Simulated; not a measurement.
# How well the gap of BaTlBrCl2 (perovskite-derived) (P4/mmm) can be computed, part 2 of 2

Wanted: the gap of BaTlBrCl2 (perovskite-derived) (P4/mmm) by functionals, hybrids and G0W0, carried to the basis limit, with what remains uncertain.

Density functionals, hybrids, G0W0, plane waves, PAW. Known limits of the many-body steps: not at the basis limit; no spin-orbit coupling; coarse k mesh.

So far. Step 5 (r2SCAN): The gap stands +0.50 eV against PBEsol. Step 6 (HSE06): The gap stands +1.16 eV against PBEsol.

### Step 7. G0W0, 2×2×2 mesh, 153 empty bands, screening to 48 eV

G0W0 replaces the xc potential by the self-energy, built once from these orbitals. Only a window of levels is corrected, while the sums run over the empty bands that the input names.

This step: G0W0 on PBEsol, plane waves, PAW.

Input file input.yaml:

```yaml
crystal:
  lattice:
    - [5.7659614978, 0.0, 0.0]
    - [0.0, 5.7659614978, 0.0]
    - [0.0, 0.0, 6.1285877857]
  atoms:
    - { symbol: Tl, position: [0.0, 0.0, 0.0] }
    - { symbol: Ba, position: [0.5, 0.5, 0.5] }
    - { symbol: Cl, position: [0.0, 0.5, 0.5] }
    - { symbol: Br, position: [0.5, 0.5, 0.0] }
    - { symbol: Cl, position: [0.5, 0.0, 0.5] }
kpoints:
  mp_grid: { grid: [2, 2, 2] }
hamiltonian:
  xc: pbesol
scf:
  occupations: { method: fixed }
gw:
  n_empty_bands: 153
  ecut_chi: 48
  qp_bands: [v2, c2]
  qp_kpoints: band_edges
  screening: { model: contour_deformation }
```

Launch:

```
> dft run input.yaml --threads 4 --pin off --max-ram 17510MiB --backend cpu --events-out ev --progress --plain --runs-dir out
```

Numbers of over 12 decimals in the logs are rounded to 6 here.

What it wrote:

```text
[...]
Crystal: 5 atoms, lattice volume = 203.753 Å³
Basis set: ecut = 420 eV, 3953 PW (Γ)
Bands: 27, of which v1, the nominal top of the filled ones, is band 22 counted from 1 (21 counted from 0)
Symmetry: 16 space group operations
[...]
k-points: 6 of 8
[...]
1    24      5.7880    -5.8867    -3.0436   -10.0555  0.8001     6.9461     6.9132  root
[...]
5    21      1.2943   -19.8390     3.0074   -15.8311  0.7612     0.2699     0.2938  root
     5    22      1.2943   -19.8390     3.0074   -15.8311  0.7612     0.2699     0.2938  root
     5    23      5.7261    -6.1834    -2.9724   -10.2851  0.8009     6.8873     6.8554  root
     5    24      5.8387    -6.6043    -2.9955   -10.7328  0.7958     7.0065     6.9718  root
[key lines of the parts left out:]
SCF converged after 7 iterations
Free energy (F): -22024.178676 eV
Fermi energy:    1.358277 eV
```

The job ended after 9.4 s (4 threads of Arm Neoverse V1, shared host; peak memory 0.8 GiB).

Numbers from this step:

* bands summed: 175
* RPA ε∞ on this mesh (eigenvalues): 3.125, 3.205, 3.205
* plane waves in the screening matrix: 155
* G0W0 gap on the mesh: 4.993 eV
* k of the valence top: 0, 0, 0
* k of the conduction bottom: 0, -0.5, 0
* starting gap on the mesh: 3.208 eV
* least direct G0W0 gap on the computed points: 5.026 eV

The gap on the mesh goes from 3.21 eV to 4.99 eV, a correction of +1.79 eV. Between the two edge states, bare exchange in place of the xc potential would open the gap by 7.54 eV, and correlation takes back 5.76 eV.

### Step 8. G0W0, 2×2×2 mesh, 608 empty bands, screening to 120 eV

Bands and screening cutoff are moved together, since each hides the error of the other.

Changes to input.yaml since step 7:

```diff
@@ -18,4 +18,4 @@
 gw:
-  n_empty_bands: 153
-  ecut_chi: 48
+  n_empty_bands: 608
+  ecut_chi: 120.0
   qp_bands: [v2, c2]
```

What it wrote:

```text
[...]
Crystal: 5 atoms, lattice volume = 203.753 Å³
Basis set: ecut = 420 eV, 3953 PW (Γ)
Bands: 27, of which v1, the nominal top of the filled ones, is band 22 counted from 1 (21 counted from 0)
Symmetry: 16 space group operations
[...]
k-points: 6 of 8
[...]
SCF iter   1: F=—  HF=-22024.191877 eV  |F-HF|=—  |Δ(HF+E_count)|=         —  Δρ=2.41e-3  dr2=2.17e-2  ethr=1.77e-3  ⟨swp⟩=4.8  Hψ=675  notcnv=0  defer=12
[...]
SCF iter   7: F=-22024.178676 eV  HF=-22024.178676 eV  |F-HF|=2.10e-8  |Δ(HF+E_count)|=   2.63e-7  Δρ=1.54e-6  dr2=7.20e-9  ethr=2.27e-10  ⟨swp⟩=3.7  Hψ=435  notcnv=0
SCF 1 converged in 7 iterations: F = -22024.178676 eV  dr2 = 7.20e-9
[...]
G₀W₀ screening: q 1/6
[... further progress lines ...]
SCF converged after 7 iterations
Free energy (F): -22024.178676 eV
[...]
Internal energy: -22024.178676 eV  (E = F + TS)
E sigma→0 (E₀):  -22024.178676 eV
Fermi energy:    1.358277 eV
[...]
--- Band table (eV; the first three rows and the last of 6) ---
  k-point 0: bands = [... 18 lower, 0.9399, 1.2576, 1.2576, 1.3583, 5.8532, 6.0289, 6.0289, 6.8046, ... 1 higher]
  k-point 1: bands = [... 18 lower, 0.7447, 0.7732, 1.2314, 1.2314, 4.7648, 5.7880, 5.7880, 7.0766, ... 1 higher]
  k-point 2: bands = [... 18 lower, 0.9076, 1.0223, 1.2560, 1.3292, 4.5659, 5.5172, 5.5284, 6.9276, ... 1 higher]
  k-point 5: bands = [... 18 lower, 0.0584, 1.2287, 1.2943, 1.2943, 5.7261, 5.8387, 5.8387, 8.6933, ... 1 higher]
[...]
0    21      1.2576   -21.6212     2.8331   -17.3970  0.7582    -0.1808    -0.1335  root
     0    22      1.3583   -20.4253     2.4465   -16.6112  0.7642    -0.0551    -0.0093  root
     0    23      5.8532    -6.0076    -3.3285   -10.2215  0.7965     6.7583     6.7386  root
     0    24      6.0289    -6.1742    -3.4181   -10.4792  0.7902     6.9379     6.9159  root
     1    21      1.2314   -21.7605     2.8666   -17.4964  0.7583    -0.2139    -0.1661  root
     1    22      1.2314   -21.7605     2.8666   -17.4964  0.7583    -0.2139    -0.1661  root
     1    23      4.7648    -4.6510    -3.0780    -8.4118  0.8201     5.4555     5.4474  root
     1    24      5.7880    -5.8867    -3.3231   -10.0555  0.7981     6.6511     6.6336  root
     2    21      1.2560   -21.5033     2.8101   -17.3022  0.7583    -0.1825    -0.1350  root
     2    22      1.3292   -20.3913     2.4398   -16.5804  0.7647    -0.0881    -0.0419  root
     2    23      4.5659    -4.6631    -3.0601    -8.3930  0.8204     5.2432     5.2357  root
     2    24      5.5172    -5.5978    -3.2178    -9.6441  0.8053     6.3604     6.3457  root
     3    21      1.2125   -21.7827     2.8581   -17.5235  0.7592    -0.2365    -0.1886  root
     3    22      1.3316   -19.7657     2.5718   -15.8196  0.7535    -0.0919    -0.0427  root
     3    23      5.0661    -5.7782    -3.0835    -9.5984  0.8094     5.8130     5.8028  root
     3    24      5.2425    -5.6585    -3.1114    -9.5277  0.8092     6.0116     6.0004  root
     4    21      1.2282   -20.6882     2.9503   -16.3202  0.7472    -0.2427    -0.1895  root
     4    22      1.2844   -20.3119     2.4100   -16.5259  0.7662    -0.1385    -0.0917  root
     4    23      5.2931    -4.7138    -3.2112    -8.7351  0.8124     6.1166     6.1031  root
     4    24      5.4775    -6.3506    -3.1629   -10.2713  0.8023     6.2476     6.2354  root
     5    21      1.2943   -19.8390     2.6333   -15.8311  0.7521    -0.1299    -0.0803  root
     5    22      1.2943   -19.8390     2.6333   -15.8311  0.7521    -0.1299    -0.0803  root
     5    23      5.7261    -6.1834    -3.2512   -10.2851  0.7984     6.5936     6.5766  root
     5    24      5.8387    -6.6043    -3.2958   -10.7328  0.7932     6.6888     6.6714  root
```

Elapsed: 91 s, on 4 threads; peak memory 3.1 GiB; 5.8 min of CPU time.

Numbers from this step:

| Item | Value |
| --- | --- |
| bands summed | 630 |
| RPA ε∞ on this mesh (eigenvalues) | 3.112, 3.193, 3.193 |
| plane waves in the screening matrix | 611 |
| q-points in the mesh | 8 |
| G0W0 gap on the mesh | 5.245 eV |
| k of the valence top | 0, 0, 0 |
| k of the conduction bottom | 0, -0.5, 0 |
| starting gap on the mesh | 3.208 eV |
| Z at the valence top | 0.7642 |
| Z at the conduction bottom | 0.8204 |
| least direct G0W0 gap on the computed points | 5.278 eV |

Against the run with 2×2×2 mesh, 153 empty bands, screening to 48 eV, the gap moves by +0.25 eV.

Limits: finite bands, cutoff and mesh; no spin-orbit coupling; coarse k mesh. v1 is the top filled band, c1 the lowest empty one. Levels before and after the correction, in eV, zero at the valence-band top of each column:

```csv
,conduction bottom,valence top
Kohn-Sham,3.21,0.00
G0W0,5.25,0.00
```

```csv
,level,occupation,energy (eV)
Kohn-Sham,Γ v2,2,-0.101
Kohn-Sham,Γ v1,2,0.000
Kohn-Sham,Γ c1,0,4.495
Kohn-Sham,Γ c2,0,4.671
Kohn-Sham,(0 -0.5 0) v2,2,-0.102
Kohn-Sham,(0 -0.5 0) v1,2,-0.029
Kohn-Sham,(0 -0.5 0) c1,0,3.208
Kohn-Sham,(0 -0.5 0) c2,0,4.159
G0W0,Γ v2,2,-0.124
G0W0,Γ v1,2,0.000
G0W0,Γ c1,0,6.748
G0W0,Γ c2,0,6.925
G0W0,(0 -0.5 0) v2,2,-0.126
G0W0,(0 -0.5 0) v1,2,-0.033
G0W0,(0 -0.5 0) c1,0,5.245
G0W0,(0 -0.5 0) c2,0,6.355
```

The parts of the quasiparticle energy at the two band edges (eV; QP = start + Σx + Σc − Vxc):

```csv
run,edge,start,Σx,Σc,Vxc,Z,QP
175 bands,valence top,1.36,-20.43,2.90,-16.61,0.77,0.44
175 bands,conduction bottom,4.57,-4.66,-2.86,-8.39,0.82,5.43
630 bands,valence top,1.36,-20.43,2.45,-16.61,0.76,-0.01
630 bands,conduction bottom,4.57,-4.66,-3.06,-8.39,0.82,5.24
```

### Step 9. The ladder

Times are wall times on 4 threads of Arm Neoverse V1, shared host, good to a factor of about two. G0W0 rows are gaps on the mesh, lowered by the amount that the mesh misses the start's edges, a rough step that assumes the same correction there.

```csv
level,gap (eV),least direct gap (eV),time
PBEsol,3.22,3.25,4.4 s
PBEsol+SOC,2.67,2.69,19 s
r2SCAN,3.72,3.75,5.4 s
HSE06,4.38,4.41,56 s
G0W0@PBEsol (153 empty bands),4.99,-,9.4 s
G0W0@PBEsol (608 empty bands),5.25,-,91 s
```

### Step 10. Adding up the best estimate

```csv
term,eV,running total (eV)
"G0W0 on the mesh, top rung",5.245,5.245
"to the limit, by a line in one over the bands through the two top rungs",+0.097,5.342
"spin-orbit change, from PBEsol",−0.554,4.788
```

### Step 11. Outcome

```yaml
pbesol_gap: 3.22 eV, indirect (only 29 meV under the direct gap)
hse06: 4.38 eV
g0w0_top_rung_on_the_mesh: 5.25 eV
best_estimate_g0w0_pbesol_with_spin_orbit_change: 4.79 eV
gw_settings_of_the_top_rung: 2×2×2 mesh, 608 empty bands, screening to 120 eV
known_limits: one-shot GW, static lattice; one k mesh, untested; coarse k mesh
```

**Reading.** The best estimate for G0W0@PBEsol is 4.79 eV, indirect (only 21 meV under the direct gap) by PBEsol+SOC, against 2.67 eV at the start (both with spin-orbit coupling). The limit rests on the two highest rungs, unchecked by another pair. Among the functionals HSE06 comes nearest: −0.96 eV from the estimate without its spin-orbit term (5.34 eV). A spin-orbit term this large, taken from DFT and added afterwards, is rough: it also changes the screening and the orbitals that GW builds on. All runs took 3.3 min, 50 % of it in G0W0. The 2×2×2 mesh is coarse for this cell (its supercell is 12 Å along the shortest edge). The RPA ε∞ on it, from the PBEsol start, is 3.11 and 3.19; such meshes misread the long-range screening, most where the gap is narrow.

[Paths, hosts, dates, memory and timing lines, banners, echoed tables and standing remarks are left out of the program output.]

[Logs are printed without paths, hosts, clocks, repeated set-up lines and the standing remarks that a program may print on its own settings, such as how far it seeks lower states.]

[Runs of the session that timed out or met a known fault of the program may be left out.]

[Cells called generated may have been cut or substituted from an entry of the Crystallography Open Database or the Materials Project.]

[Hosts, paths, dates, database ids (printed as entryN), source tags and the programs' standing remarks are cut or masked in the printed files.]
